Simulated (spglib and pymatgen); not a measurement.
HoTe in Fm-3m

Space group Fm-3m (No. 225); a = b = c = 6.1114 Å, α = β = γ = 90.00°

```tsv
atom	site	symmetry	x	y	z
Ho	4a	m-3m	0.0000	0.0000	0.0000
Te	4b	m-3m	0.5000	0.5000	0.5000
```

### Question
Generate every atomic position in the conventional cell.

### Answer
8 atoms, in fractional coordinates:

| atom | x | y | z |
|---|---|---|---|
| Ho | 0.0000 | 0.0000 | 0.0000 |
| Ho | 0.0000 | 0.5000 | 0.5000 |
| Ho | 0.5000 | 0.0000 | 0.5000 |
| Ho | 0.5000 | 0.5000 | 0.0000 |
| Te | 0.0000 | 0.0000 | 0.5000 |
| Te | 0.0000 | 0.5000 | 0.0000 |
| Te | 0.5000 | 0.0000 | 0.0000 |
| Te | 0.5000 | 0.5000 | 0.5000 |

The structure is the DFT-relaxed one (GGA, GGA+U or r2SCAN) of Materials Project entry mp-919. Analysis: spglib and pymatgen, 0.01 Å.
